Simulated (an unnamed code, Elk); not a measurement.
# TlRhS2: X-ray structure factors from the self-consistent density, part 2 of 2

The structure of TlRhS2 used here is made up (a known structure type with other elements) and was relaxed beforehand with PBE. The aim is the Fourier transform of its all-electron density, F(hkl), set beside the sum over free spherical atoms that refinements use.

Elk 11.2.3 (patched build); all-electron DFT.

So far: The starting structure; Ground state and structure factors; The highest occupied states alone.

The structure was built from a prototype and need not be the compound's stable phase.

## (4) Another functional

Level of this step: DFT, LDA (Perdew-Wang), all-electron APW+lo, Dirac cores, scalar-relativistic bands, static density, no spin (Elk).

The difference from free atoms is small, so it is set against the change that LDA (Perdew-Wang) makes.

Contents of elk.in:

```
tasks
  0
  195

xctype
  3

spinpol
  .false.

rgkmax
  7.0

gmaxvr
  14.0

lmaxo
  7

lmaxapw
  8

swidth
  0.002

tshift
  .false.

ramdisk
  .false.

hmaxvr
  5.5

maxscl
  120

epspot
  1e-06

sppath
  './'

avec
  7.13138281235 0.00000000000 0.00000000000
  -3.56569140618 6.17595867961 -0.00000000000
  0.00000000000 0.00000000000 14.71039776676

atoms
  3
  'Tl.in'
  1
  -0.0000000000 -0.0000000000 0.8276851529   0.000000 0.000000 0.000000
  'Rh.in'
  1
  0.3333333333 0.6666666667 0.3388060447   0.000000 0.000000 0.000000
  'S.in'
  2
  0.6666666667 0.3333333333 0.4286220067   0.000000 0.000000 0.000000
  0.3333333333 0.6666666667 1.0522867957   0.000000 0.000000 0.000000

ngridk
  7 7 3
```

Run with:

```
OMP_NUM_THREADS=4 elk
```

Numbers of over 12 decimals in the logs are rounded to 6 here.

Output:

```text
┌─────────────────────────┐
│ Elk code version 11.2.3 │
└─────────────────────────┘

All units are atomic (Hartree, Bohr, etc.)

┌─────────────────────────────────────────────────┐
│ Ground-state run starting from atomic densities │
└─────────────────────────────────────────────────┘

Lattice vectors :
   7.131382812       0.000000000       0.000000000
  -3.565691406       6.175958680      -0.000000000
   0.000000000       0.000000000       14.71039777

Reciprocal lattice vectors :
  0.8810612854      0.5086809703      -0.000000000
[...]
muffin-tins (core leakage)
  species : 1 (Tl)
[...]
species : 2 (Rh)
[...]
species : 3 (S)
   atom 1                    :    13.53785992     (  0.4809054668E-03)
   atom 2                    :    13.53977643     (  0.4841614555E-03)
 total in muffin-tins        :    149.6844054
 total calculated charge     :    157.9986322
 total charge                :    158.0000000
 error                       :   0.1367808634E-02

┌──────────────────────────────┐
│ Self-consistent loop stopped │
└──────────────────────────────┘

Warning : core states of species 3 leak from the muffin-tin :   0.4841614555E-03

Wrote STATE.OUT
[key lines of the parts left out:]
total energy                :     -25854.270061372
```

Against the first run R = 0.02 %; the largest change is -0.044 at 011.

## (5) Basis size

The basis and the expansions that go with it are enlarged, to see whether the differences are converged.

elk.in: that of step 4 with these lines changed.

```diff
@@ -5,3 +5,3 @@
 xctype
-  3
+  20
 
@@ -11,12 +11,12 @@
 rgkmax
-  7.0
+  8.5
 
 gmaxvr
-  14.0
+  18.0
 
 lmaxo
-  7
+  9
 
 lmaxapw
-  8
+  10
```

Run with:

```
OMP_NUM_THREADS=4 elk
```

Output:

```text
┌─────────────────────────┐
│ Elk code version 11.2.3 │
└─────────────────────────┘

All units are atomic (Hartree, Bohr, etc.)

┌─────────────────────────────────────────────────┐
│ Ground-state run starting from atomic densities │
└─────────────────────────────────────────────────┘

Lattice vectors :
   7.131382812       0.000000000       0.000000000
  -3.565691406       6.175958680      -0.000000000
   0.000000000       0.000000000       14.71039777

Reciprocal lattice vectors :
  0.8810612854      0.5086809703      -0.000000000
[...]
muffin-tins (core leakage)
  species : 1 (Tl)
[...]
species : 2 (Rh)
[...]
species : 3 (S)
   atom 1                    :    13.56040575     (  0.4809530780E-03)
   atom 2                    :    13.56493965     (  0.4846413101E-03)
 total in muffin-tins        :    149.7476789
 total calculated charge     :    157.9990149
 total charge                :    158.0000000
 error                       :   0.9850984979E-03

┌──────────────────────────────┐
│ Self-consistent loop stopped │
└──────────────────────────────┘

Warning : core states of species 3 leak from the muffin-tin :   0.4846413101E-03

Wrote STATE.OUT
[key lines of the parts left out:]
total energy                :     -25872.259821593
```

Against the first run R = 0.01 %; the largest change is +0.014 at 110.

## (6) A coarser k-mesh

About half the k-points along each axis test the sampling.

elk.in: that of step 5 with these lines changed.

```diff
@@ -11,12 +11,12 @@
 rgkmax
-  8.5
+  7.0
 
 gmaxvr
-  18.0
+  14.0
 
 lmaxo
-  9
+  7
 
 lmaxapw
-  10
+  8
 
@@ -62,2 +62,2 @@
 ngridk
-  7 7 3
+  4 4 2
```

Run with:

```
OMP_NUM_THREADS=4 elk
```

Output:

```text
┌─────────────────────────┐
│ Elk code version 11.2.3 │
└─────────────────────────┘

All units are atomic (Hartree, Bohr, etc.)

┌─────────────────────────────────────────────────┐
│ Ground-state run starting from atomic densities │
└─────────────────────────────────────────────────┘

Lattice vectors :
   7.131382812       0.000000000       0.000000000
  -3.565691406       6.175958680      -0.000000000
   0.000000000       0.000000000       14.71039777

Reciprocal lattice vectors :
  0.8810612854      0.5086809703      -0.000000000
[...]
muffin-tins (core leakage)
  species : 1 (Tl)
[...]
species : 2 (Rh)
[...]
species : 3 (S)
   atom 1                    :    13.55212507     (  0.4802807548E-03)
   atom 2                    :    13.55944282     (  0.4841923818E-03)
 total in muffin-tins        :    149.7138355
 total calculated charge     :    157.9986608
 total charge                :    158.0000000
 error                       :   0.1339187995E-02

┌──────────────────────────────┐
│ Self-consistent loop stopped │
└──────────────────────────────┘

Warning : core states of species 3 leak from the muffin-tin :   0.4841923818E-03

Wrote STATE.OUT
[key lines of the parts left out:]
total energy                :     -25872.238784939
```

Against the first run R = 0.00 %; the largest change is +0.022 at 003.

## (7) Settings against the effect

| run | R against the first run (%) | R against neutral atoms, low angle (%) |
| --- | --- | --- |
| PBE, rgkmax 7 | 0.00 | 0.18 |
| LDA (Perdew-Wang) | 0.02 | 0.18 |
| rgkmax 8.5 with larger expansions | 0.01 | 0.17 |
| k-mesh 4×4×2 | 0.00 | 0.18 |

## (8) Results

| Item | Value |
| --- | --- |
| R against neutral atoms, sin θ/λ < 0.3 Å⁻¹ | 0.18 % |
| R against neutral atoms, 0.3 to 0.72 Å⁻¹ | 0.10 % |

**Reading.** Independent neutral atoms miss the calculated amplitudes by R = 0.18 % below 0.3 Å⁻¹ and 0.10 % from there to 0.72 Å⁻¹; by shells, 0.26 % below 0.15 Å⁻¹ (2 forms), 0.18 % 0.15 to 0.3 (14 forms), 0.11 % 0.3 to 0.45 (28 forms), 0.10 % above 0.45 (105 forms). Bonding, aspherical density and the tables' own atoms all enter these figures, and the runs don't part them. The largest change of an amplitude is -0.27 electrons, at 002. R counts amplitudes alone; phases shift too. The window's part falls from 30.0 electrons at the origin to at most 0.50 between 0.45 and 0.72 Å⁻¹. The window holds more than the 24 outer electrons of the free atoms, so shallow core shells lie inside it. Below 0.3 Å⁻¹ the changes that finished (LDA (Perdew-Wang), rgkmax 8.5 with larger expansions and k-mesh 4×4×2) move F by R = 0.02 % at most, against the 0.18 % that separates it from free atoms. These runs have no spin, though d or f shells may be open. Spin-orbit coupling is left out, which can matter for elements this heavy. Part of the difference isn't bonding: the tables are fits to free atoms and ions calculated by other methods than this functional. Thermal motion, anomalous dispersion and extinction are left out.

[Logs are printed without paths, hosts, clocks, repeated set-up lines and the standing remarks that a program may print on its own settings, such as how far it seeks lower states.]

[Hosts, paths, dates, database ids (printed as entryN), source tags and the programs' standing remarks are cut or masked in the printed files.]
